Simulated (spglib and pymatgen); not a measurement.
```cif
data_B2Sc
_chemical_formula_sum 'Sc1 B2'
_space_group_name_H-M_alt 'P6/mmm'
_space_group_IT_number 191
_space_group_name_Hall '-P 6 2'
_cell_length_a 3.14541
_cell_length_b 3.14541
_cell_length_c 3.53540
_cell_angle_alpha 90.000
_cell_angle_beta 90.000
_cell_angle_gamma 120.000
loop_
_atom_site_label
_atom_site_type_symbol
_atom_site_symmetry_multiplicity
_atom_site_Wyckoff_symbol
_atom_site_fract_x
_atom_site_fract_y
_atom_site_fract_z
_atom_site_occupancy
Sc1 Sc 1 a 0.00000 0.00000 0.00000 1
B1 B 2 d 0.33333 0.66667 0.50000 1
```

Problem. Describe the stacking of atomic layers parallel to (110) and the surface mesh of an ideal cut.

Solution. Surface mesh 3.535 Å × 5.448 Å, angle 90.0°, area 19.26 Å². The stacking repeats (up to a lateral shift) every 1.573 Å. Layers (atoms within 0.1 Å grouped), per mesh:

```tsv
layer	height (Å)	atoms	gap to next (Å)
1	0.00	Sc B2	1.57
```

Structure: Materials Project mp-2252, relaxed with DFT. By spglib and pymatgen, symprec 0.01 Å.
